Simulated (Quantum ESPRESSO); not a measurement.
# VSb: which magnetic order is lowest

A self-consistent run ends on one state, which hangs on the start. Several orders of VSb are started in Quantum ESPRESSO and their energies compared.

Main program and level: Quantum ESPRESSO 7.5; PBE; plane waves with GBRV 1.5 PBE potentials, no spin-orbit coupling.

### 1. The structure

It takes space group P6_3/mmc (No. 194, hexagonal). The conventional cell has a = 4.140 Å, b = 4.140 Å, c = 5.591 Å, α = 90.00°, β = 90.00°, γ = 120.00°. V has 6 Sb at 2.77 Å and 2 V at 2.80 Å nearest. Nearest to Sb lie 6 V at 2.77 Å. Farther neighbours are not listed.

The cell comes from Materials Project 2023-11-01, a database of computed structures, and need not be the stable phase.

### 2. Run 1 (ferro ++)

The signs are those of the starting moments on the seeded atoms, the atoms that are given a moment.

ASE passes magmoms on as starting_magnetization. pw.x reads values of 1 or more as Bohr magnetons; where all are smaller, it reads them as fractions of the valence charge.

pw.py reads:

```python
from ase import Atoms
from ase.calculators.espresso import Espresso, EspressoProfile

atoms = Atoms(['V', 'V', 'Sb', 'Sb'],
    cell=[[4.14005783, 0.0, 0.0],
         [-2.07002891, 3.58539525, 0.0],
         [0.0, 0.0, 5.590919]],
    scaled_positions=[[0.0, 0.0, 0.0],
         [0.0, 0.0, 0.5],
         [0.66666667, 0.33333333, 0.25],
         [0.33333333, 0.66666667, 0.75]],
    pbc=True,
    magmoms=[1.5, 1.5, 0.0, 0.0])
input_data = {
    'control': {'calculation': 'scf', 'prefix': 'pwscf', 'outdir': './tmp', 'disk_io': 'nowf'},
    'system': {'ecutwfc': 40.0, 'ecutrho': 280.0, 'nbnd': 39, 'occupations': 'smearing', 'smearing': 'fd', 'degauss': 0.00367493, 'nspin': 2},
    'electrons': {'conv_thr': 8e-09, 'electron_maxstep': 150, 'mixing_beta': 0.3},
}
atoms.calc = Espresso(
    profile=EspressoProfile(command='mpirun -n 4 pw.x -nk 4', pseudo_dir='pseudo'),
    pseudopotentials={'Sb': 'sb_pbe_v1.4.uspp.F.UPF', 'V': 'v_pbe_v1.4.uspp.F.UPF'},
    input_data=input_data,
    kpts=(8, 8, 8),
    koffset=(0, 0, 0))
atoms.get_potential_energy()
energy = atoms.calc.results['free_energy']
print(f'free energy: {energy:.6f} eV')
print('site moments (muB):', atoms.get_magnetic_moments().round(3))
```

espresso.pwi reads:

```
&CONTROL
   calculation      = 'scf'
   outdir           = './tmp'
   prefix           = 'pwscf'
   disk_io          = 'nowf'
   pseudo_dir       = 'pseudo'
/
&SYSTEM
   nbnd             = 39
   ecutwfc          = 40.0
   ecutrho          = 280.0
   occupations      = 'smearing'
   degauss          = 0.00367493
   smearing         = 'fd'
   nspin            = 2
   starting_magnetization(1) = 1.5
   starting_magnetization(2) = 0.0
   ntyp             = 2
   nat              = 4
   ibrav            = 0
/
&ELECTRONS
   electron_maxstep = 150
   conv_thr         = 8e-09
   mixing_beta      = 0.3
/
&IONS
/
&CELL
/
&FCP
/
&RISM
/
ATOMIC_SPECIES
V  50.9415 v_pbe_v1.4.uspp.F.UPF
Sb  121.76 sb_pbe_v1.4.uspp.F.UPF

K_POINTS automatic
8 8 8  0 0 0

CELL_PARAMETERS angstrom
4.14005783000000 0.00000000000000 0.00000000000000
-2.07002891000000 3.58539525000000 0.00000000000000
0.00000000000000 0.00000000000000 5.59091900000000

ATOMIC_POSITIONS angstrom
V  0.0000000000 0.0000000000 0.0000000000  
V  0.0000000000 0.0000000000 2.7954595000  
Sb  2.0700289374 1.1951317380 1.3977297500  
Sb  -0.0000000174 2.3902635120 4.1931892500
```

On the command line:

```sh
OMP_NUM_THREADS=1 python3 pw.py > pw.log
```

The log of the run:

```text
free energy: -8980.473365 eV
site moments (muB): [ 1.376  1.376 -0.077 -0.077]

--- espresso.pwo ---
Program PWSCF v.7.5 starts

Warning: card &CELL ignored
Warning: card &FCP ignored
Warning: card &RISM ignored

     Message from routine setup:
     using ibrav=0 with symmetry is DISCOURAGED, use correct ibrav instead

     K-points division:     npool     =       4
     Subspace diagonalization in iterative solution of the eigenvalue problem:

     G-vector sticks info
     --------------------
     sticks:   dense  smooth     PW     G-vecs:    dense   smooth      PW
     Sum        1177     673    199                44193    19219    3113

     Using Slab Decomposition

     bravais-lattice index     =            0
     lattice parameter (alat)  =       7.8236  a.u.
     unit-cell volume          =     560.0454 (a.u.)^3
     number of atoms/cell      =            4
     number of atomic types    =            2
     number of electrons       =        56.00
     number of Kohn-Sham states=           39
     kinetic-energy cutoff     =      40.0000  Ry
     charge density cutoff     =     280.0000  Ry
     scf convergence threshold =      8.0E-09
     mixing beta               =       0.3000
     number of iterations used =            8  plain     mixing
     Exchange-correlation=  SLA  PW   PBX  PBC
                           (   1   4   3   4   0   0   0)

     celldm(1)=   7.823575  celldm(2)=   0.000000  celldm(3)=   0.000000
     celldm(4)=   0.000000  celldm(5)=   0.000000  celldm(6)=   0.000000

     crystal axes: (cart. coord. in units of alat)
               a(1) = (   1.000000   0.000000   0.000000 )
               a(2) = (  -0.500000   0.866025   0.000000 )
               a(3) = (   0.000000   0.000000   1.350445 )

     reciprocal axes: (cart. coord. in units 2 pi/alat)
               b(1) = (  1.000000  0.577350 -0.000000 )
               b(2) = (  0.000000  1.154701  0.000000 )
               b(3) = (  0.000000 -0.000000  0.740497 )

     PseudoPot. # 1 for V  read from file:
     v_pbe_v1.4.uspp.F.UPF
     Pseudo is Ultrasoft + core correction, Zval = 13.0
     Generated by new atomic code, or converted to UPF format
     Using radial grid of  853 points,  6 beta functions with:
                l(1) =   0
                l(2) =   0
                l(3) =   1
                l(4) =   1
                l(5) =   2
                l(6) =   2
     Q(r) pseudized with  8 coefficients,  rinner =    1.100   1.100   1.100
                                                       1.100   1.100

     PseudoPot. # 2 for Sb read from file:
     sb_pbe_v1.4.uspp.F.UPF
     Pseudo is Ultrasoft + core correction, Zval = 15.0
     Generated by new atomic code, or converted to UPF format
     Using radial grid of  891 points,  6 beta functions with:
                l(1) =   0
                l(2) =   0
                l(3) =   1
                l(4) =   1
                l(5) =   2
                l(6) =   2
     Q(r) pseudized with  8 coefficients,  rinner =    1.350   1.350   1.350
                                                       1.350   1.350

     atomic species   valence    mass     pseudopotential
     V                13.00    50.94150     V ( 1.00)
     Sb               15.00   121.76000     Sb( 1.00)

     Starting magnetic structure
     atomic species   magnetization
     V               0.115
     Sb              0.000

     24 Sym. Ops., with inversion, found (12 have fractional translation)

   Cartesian axes

     site n.     atom                  positions (alat units)
         1        V      tau(   1) = (   0.0000000   0.0000000   0.0000000  )
         2        V      tau(   2) = (   0.0000000   0.0000000   0.6752223  )
         3        Sb     tau(   3) = (   0.5000000   0.2886751   0.3376112  )
         4        Sb     tau(   4) = (  -0.0000000   0.5773503   1.0128335  )

     number of k points=    50  Fermi-Dirac smearing, width (Ry)=  0.0037
                       cart. coord. in units 2pi/alat
        k(    1) = (   0.0000000   0.0000000   0.0000000), wk =   0.0019531
        k(    2) = (   0.0000000   0.0000000   0.0925621), wk =   0.0039062
        k(    3) = (   0.0000000   0.0000000   0.1851242), wk =   0.0039062
        k(    4) = (   0.0000000   0.0000000   0.2776863), wk =   0.0039062
        k(    5) = (   0.0000000   0.0000000  -0.3702484), wk =   0.0019531
        [... 45 further k-points ...]

     Dense  grid:    44193 G-vectors     FFT dimensions: (  45,  45,  60)

     Smooth grid:    19219 G-vectors     FFT dimensions: (  32,  32,  48)

     Check: negative core charge=   -0.000004
     Generating pointlists ...
     new r_m :   0.2759 (alat units)  2.1584 (a.u.) for type    1
     new r_m :   0.2759 (alat units)  2.1584 (a.u.) for type    2

     Initial potential from superposition of free atoms

     starting charge      53.9975, renormalised to      56.0000

     negative rho (up, down):  1.184E-03 9.382E-04
     Starting wfcs are   38 randomized atomic wfcs +    1 random wfcs

     Self-consistent Calculation

     iteration #  1     ecut=    40.00 Ry     beta= 0.30
     Davidson diagonalization with overlap
     ethr =  1.00E-02,  avg # of iterations =  4.8

     negative rho (up, down):  1.228E-03 1.255E-03

     total energy              =    -659.77070424 Ry
     estimated scf accuracy    <       2.11205895 Ry

     total magnetization       =     2.02 Bohr mag/cell
     absolute magnetization    =     2.15 Bohr mag/cell

     iteration #  2     ecut=    40.00 Ry     beta= 0.30
     Davidson diagonalization with overlap
     ethr =  3.77E-03,  avg # of iterations =  2.2

     negative rho (up, down):  1.002E-03 1.329E-03

     total energy              =    -659.98273482 Ry
     estimated scf accuracy    <       0.55818505 Ry

     total magnetization       =     2.74 Bohr mag/cell
     absolute magnetization    =     3.06 Bohr mag/cell

     iteration #  3     ecut=    40.00 Ry     beta= 0.30
     Davidson diagonalization with overlap
     ethr =  9.97E-04,  avg # of iterations =  1.4

     negative rho (up, down):  8.088E-04 1.543E-03

     total energy              =    -660.02817125 Ry
     estimated scf accuracy    <       0.10800201 Ry

     total magnetization       =     2.50 Bohr mag/cell
     absolute magnetization    =     2.78 Bohr mag/cell

     [... further iterations left out ...]

     iteration # 11     ecut=    40.00 Ry     beta= 0.30
     Davidson diagonalization with overlap
     ethr =  3.18E-09,  avg # of iterations =  1.6

     negative rho (up, down):  4.118E-04 1.800E-03

     total energy              =    -660.05267551 Ry
     estimated scf accuracy    <       0.00000035 Ry

     total magnetization       =     2.92 Bohr mag/cell
     absolute magnetization    =     3.35 Bohr mag/cell

     iteration # 12     ecut=    40.00 Ry     beta= 0.30
     Davidson diagonalization with overlap
     ethr =  6.25E-10,  avg # of iterations =  2.1

     negative rho (up, down):  4.112E-04 1.800E-03

     total energy              =    -660.05267566 Ry
     estimated scf accuracy    <       0.00000006 Ry

     total magnetization       =     2.92 Bohr mag/cell
     absolute magnetization    =     3.35 Bohr mag/cell

     iteration # 13     ecut=    40.00 Ry     beta= 0.30
     Davidson diagonalization with overlap
     ethr =  9.89E-11,  avg # of iterations =  1.9

     negative rho (up, down):  4.113E-04 1.800E-03

     total energy              =    -660.05267570 Ry
     estimated scf accuracy    <       0.00000001 Ry

     total magnetization       =     2.92 Bohr mag/cell
     absolute magnetization    =     3.35 Bohr mag/cell

     iteration # 14     ecut=    40.00 Ry     beta= 0.30
     Davidson diagonalization with overlap
     ethr =  1.83E-11,  avg # of iterations =  2.2

     negative rho (up, down):  4.113E-04 1.800E-03

     Magnetic moment per site  (integrated on atomic sphere of radius R)
     atom   1 (R=0.276)  charge= 11.5023  magn=  1.3765
     atom   2 (R=0.276)  charge= 11.5023  magn=  1.3765
     atom   3 (R=0.276)  charge= 12.4820  magn= -0.0774
     atom   4 (R=0.276)  charge= 12.4820  magn= -0.0774

     End of self-consistent calculation

     Number of k-points >= 100: set verbosity='high' to print the bands.

     the Fermi energy is    12.8573 ev

!    total energy              =    -660.05267571 Ry
     estimated scf accuracy    <          4.9E-10 Ry
     smearing contrib. (-TS)   =      -0.00214441 Ry
     internal energy E=F+TS    =    -660.05053131 Ry

     The total energy is F=E-TS. E is the sum of the following terms:
     one-electron contribution =    -270.22240513 Ry
     hartree contribution      =     163.88222480 Ry
     xc contribution           =    -127.61350068 Ry
     ewald contribution        =    -426.09685030 Ry

     total magnetization       =     2.92 Bohr mag/cell
     absolute magnetization    =     3.35 Bohr mag/cell

     convergence has been achieved in  14 iterations

=------------------------------------------------------------------------------=
   JOB DONE.
=------------------------------------------------------------------------------=
```

Elapsed: 32 s, on 4 MPI ranks of Intel Xeon 6975P-C (Granite Rapids), shared host; peak memory 0.67 GiB; 2.1 min of CPU time.

Spin moment in the atom's sphere by atom:

| atom | spin moment in the atom's sphere (μB) |
| --- | --- |
| V1 | 1.38 |
| V2 | 1.38 |
| Sb3 | -0.08 |
| Sb4 | -0.08 |

Read from the output:

| Item | Value |
| --- | --- |
| smearing term TS | 0.02918 eV |
| magnetization | 2.923 μB |
| absolute magnetization | 3.352 μB |
| final state | ferromagnetic |

(Part 1 of 3 ends here.)

[Logs and program files are shortened in this print: banners, set-up blocks, solver, clock and traceback lines can be left out without a mark of their own.]

[Logs are printed without paths, hosts, clocks, repeated set-up lines and the standing remarks that a program may print on its own settings, such as how far it seeks lower states.]

[Hosts, paths, dates, database ids (printed as entryN), source tags and the programs' standing remarks are cut or masked in the printed files.]

[Where a cell is said to come from a database of computed structures, the database is the Materials Project.]
